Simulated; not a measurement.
An input for the program (SiO2 (I-42d)):

```yaml
crystal:
  lattice:
    - [-2.37405, 2.37405, 3.744]
    - [2.37405, -2.37405, 3.744]
    - [2.37405, 2.37405, -3.744]
  atoms:
    - { symbol: Si, position: [0.0, 0.0, 0.0] }
    - { symbol: Si, position: [0.75, 0.25, 0.5] }
    - { symbol: O, position: [0.99838, 0.625, 0.87338] }
    - { symbol: O, position: [0.375, 0.24838, 0.37338] }
    - { symbol: O, position: [0.75162, 0.125, 0.12662] }
    - { symbol: O, position: [0.875, 0.00162, 0.62662] }
kpoints:
  mp_grid: { grid: [6, 6, 6] }
hamiltonian:
  xc: lda
  pseudopotentials: { kind: paw, paw: { folder: soft_1 }, xc_functional: pbe }
scf:
  occupations: { method: fixed }
gw:
  n_empty_bands: 137
  ecut_chi: 150
  qp_bands: [v1, c1]
  qp_kpoints: []
  bse:
    transition_bands: [v6, c6]
    qp_source: scissors
    spin: singlet
    broadening: 0.15
    e_max: 12
    de: 0.1
    n_excitons: 12
    scissors: 0.0
```

```sh
dft run input.yaml --threads 3 --pin off --max-ram 92160MiB --backend cuda --events-out ev --progress --plain --runs-dir out --devices 1 --max-vram 13GiB
```

How long will it take on 1 × NVIDIA H100 80GB HBM3 (shared by 6 runs) with 3 threads of AMD EPYC 7R13 (Zen 3), shared host, and how much memory?

It took 38 s; on shared hardware allow 19 s to 76 s. Peak host memory was 1.9 GiB. The sizes that set the cost: 1637 plane waves a state, 30 irreducible k points, 153 bands summed, 355 plane waves in the screening, 7794 rows in the electron-hole matrix and 7 SCF cycles.

The kernel grows as the square of the matrix size, and full diagonalisation as its cube.

[Paths, hosts, dates, memory and timing lines, banners, echoed tables and standing remarks are left out of the program output.]

[Logs are printed without paths, hosts, clocks, repeated set-up lines and the standing remarks that a program may print on its own settings, such as how far it seeks lower states.]

[Runs of the session that timed out or met a known fault of the program may be left out.]

[Cells called generated may have been cut or substituted from an entry of the Crystallography Open Database or the Materials Project.]

[Hosts, paths, dates, database ids (printed as entryN), source tags and the programs' standing remarks are cut or masked in the printed files.]
